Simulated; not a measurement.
CF3I, charge +1, doublet, at a GFN2-xTB geometry (a state made from the parent by changing its charge; the spin is typed, not shown lowest) (all electrons, no relativity); B3LYP/STO-3G.

The program was given this input:
Input for the program:
```yaml
crystal:
  periodic: [false, false, false]
  atoms:
    - {symbol: F, position_ang: [-1.79775199, 1.18889649, -0.24030352]}
    - {symbol: C, position_ang: [-1.51379715, -0.03285996, -0.03914968]}
    - {symbol: F, position_ang: [-1.79645323, -0.48453101, 1.11405492]}
    - {symbol: F, position_ang: [-1.73419829, -0.82002900, -1.01155405]}
    - {symbol: I, position_ang: [1.07619650, 0.02336097, 0.02783249]}
basis:
  gaussian:
    orbitals: STO-3G
hamiltonian:
  xc: b3lyp
total_charge: 1
magnetization: {spin_polarized: true, initial_magnetization: 1}
```

What the program printed (banner, timings and long lists left out):

```
Functional definition: B3LYP
582 factors; integrals over basis functions are off by at most 2.7e-5 eV
mean field evaluation 1: about -195519.7286 eV, gradient 2.3e1 eV
mean field evaluation 2: about -195518.5568 eV, gradient 2.9e1 eV
mean field evaluation 4: about -195522.8075 eV, gradient 2.3e-1 eV
mean field evaluation 8: about -195522.8115 eV, gradient 1.3e-2 eV
mean field evaluation 16: about -195522.8115 eV, gradient 2.2e-5 eV
mean field evaluation 32: about -195522.8110 eV, gradient 1.8e-1 eV
mean field evaluation 64: about -195522.8110 eV, gradient 1.7e-1 eV
mean field -195522.81145737 eV, -7185.3307909366 hartree, gradient 2.7e-6 eV, S^2 0.752462; 10 other end points of the search recorded, 0 dependent functions left out
reference -195522.81158195 eV, -7185.3307955151 hartree; 43, 42 occupied and 4, 5 virtual orbitals, 582 factors
Total energy: -195522.81158195 eV, -7185.3307955151 hartree
```
